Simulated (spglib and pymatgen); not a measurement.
# Cu$_{3}$Sn: a form to analyse

```yaml
crystal:
  lattice:
    - [0.00000, 3.08303, 3.08303]
    - [3.08303, 0.00000, 3.08303]
    - [3.08303, 3.08303, 0.00000]
  atoms:
    - { symbol: Cu, position: [0.50000, 0.50000, 0.50000] }
    - { symbol: Cu, position: [0.75000, 0.75000, 0.75000] }
    - { symbol: Cu, position: [0.25000, 0.25000, 0.25000] }
    - { symbol: Sn, position: [0.00000, 0.00000, 0.00000] }
```

Problem. Compute the reciprocal basis b1, b2, b3 (a_i·b_j = 2π δ_ij).

Solution. rows in 1/Å:
```
-1.0190   1.0190   1.0190
 1.0190  -1.0190   1.0190
 1.0190   1.0190  -1.0190
```

Zone volume 4.232 Å⁻³.

Problem. How many irreducible k-points remain of a Γ-centred 6×6×6 mesh, with time reversal?

Solution. 16 of 216.

Coordinates from mp-838 of the Materials Project (computed, not measured). Analysis: spglib and pymatgen, 0.01 Å.
